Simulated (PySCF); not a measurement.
Gas-phase reaction: 2 SnCl4 + H2 = 2 SnHCl + 6 Cl

Energies from PySCF, thermal terms from the rigid-rotor harmonic-oscillator model, ideal gas at 1 bar. † marks an energy on the PBE0/def2-TZVP geometry and frequencies. MP2 and CCSD(T) freeze the core. Open shells (unrestricted): Cl (multiplicity 2); the rest are closed-shell singlets. Spin-orbit splitting is ignored; it lowers the true energy and changes the entropy of Cl. Sn: scalar-relativistic def2 core potential, no spin-orbit coupling. SnHCl: computed as isolated molecules; such fragments, hydroxides, amides, oligomers or adducts are transient or little studied in the gas. MP2 isn't extrapolated to the basis-set limit. CCSD(T) isn't extrapolated to the basis-set limit.

CCSD(T)/def2-SVP† gives ΔH°(298 K) = 1590 kJ.

Question: What do MP2/def2-TZVPP†, ωB97X-V/def2-TZVP†, r2SCAN/def2-TZVP† give?

Answer: MP2/def2-TZVPP†: 1816 kJ; ωB97X-V/def2-TZVP†: 1779 kJ; r2SCAN/def2-TZVP†: 1791 kJ. For scale, ΔH°(298 K) is 1590 kJ at this level, 1780 kJ at ωB97M-V/def2-TZVP†, and runs from 1285 to 2037 kJ over the 18 levels computed.
